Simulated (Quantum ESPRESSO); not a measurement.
Tl3GaF6, space group Fm-3m (No. 225):

```xyz
10
Lattice="0.0000 4.4897 4.4897 4.4897 0.0000 4.4897 4.4897 4.4897 0.0000" Properties=species:S:1:pos:R:3 pbc="T T T"
Tl     2.2449     2.2449     2.2449
Tl     6.7346     6.7346     6.7346
Tl     4.4897     4.4897     4.4897
Ga     0.0000     0.0000     0.0000
F      1.8992     4.4897     4.4897
F      7.0803     4.4897     4.4897
F      4.4897     1.8992     4.4897
F      4.4897     7.0803     4.4897
F      4.4897     4.4897     1.8992
F      4.4897     4.4897     7.0803
```
The cell comes from the Materials Project (a computed structure). It is Tl3GaF6 in Fm-3m; whether this form has been observed was not checked. Stability against distortions was not tested. Forces on the atoms reach 0.28 eV/Å at this level.

| site | Wyckoff letter | site symmetry |
|---|---|---|
| Tl1 | c | -43m |
| Tl2 | b | m-3m |
| Ga | a | m-3m |
| F | e | 4mm |

Cores are frozen. Against all-electron runs on small test molecules, this scheme's |Vzz| missed by −6 to +4 % (−29 % in KF) on F.

Question: Where does symmetry force the field gradient to vanish or to be axial, and what does PBE PAW (JTH datasets; density from pw.x of a modified build of Quantum ESPRESSO, gradients reconstructed from it by a script) give?

Answer: 
| site | by symmetry | Vzz (a.u.) | η_Q |
|---|---|---|---|
| Tl1 | vanishes (cubic site) | 0 | – |
| Tl2 | vanishes (cubic site) | 0 | – |
| Ga | vanishes (cubic site) | 0 | – |
| F | axial, η = 0 (an axis of order 3 or more) | 0.847 | 0.00 |
